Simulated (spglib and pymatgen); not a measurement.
Space group I4₁md (No. 109); a = b = 4.334 Å, c = 14.648 Å, α = β = γ = 90.00°

```json
[
 {"atom": "La", "site": "4a", "symmetry": "2mm.", "x": "0.0000", "y": "0.0000", "z": "0.1250"},
 {"atom": "Al", "site": "4a", "symmetry": "2mm.", "x": "0.0000", "y": "0.0000", "z": "0.7083"},
 {"atom": "Si", "site": "4a", "symmetry": "2mm.", "x": "0.0000", "y": "0.0000", "z": "0.5417"}
]
```

Problem. What layers does a cut along (001) meet, and what is the surface unit cell?

Solution. Surface mesh 4.334 Å × 4.334 Å, angle 90.0°, area 18.78 Å². The stacking repeats (up to a lateral shift) every 7.324 Å. Layers (atoms within 0.1 Å grouped), per mesh:

```csv
layer,height (Å),atoms,gap to next (Å)
1,0.00,Si,1.22
2,1.22,La,1.22
3,2.44,Al,1.22
4,3.66,Si,1.22
5,4.88,La,1.22
6,6.10,Al,1.22
```

Coordinates from mp-1222884 of the Materials Project (computed, not measured). Analysis: spglib and pymatgen, 0.01 Å.
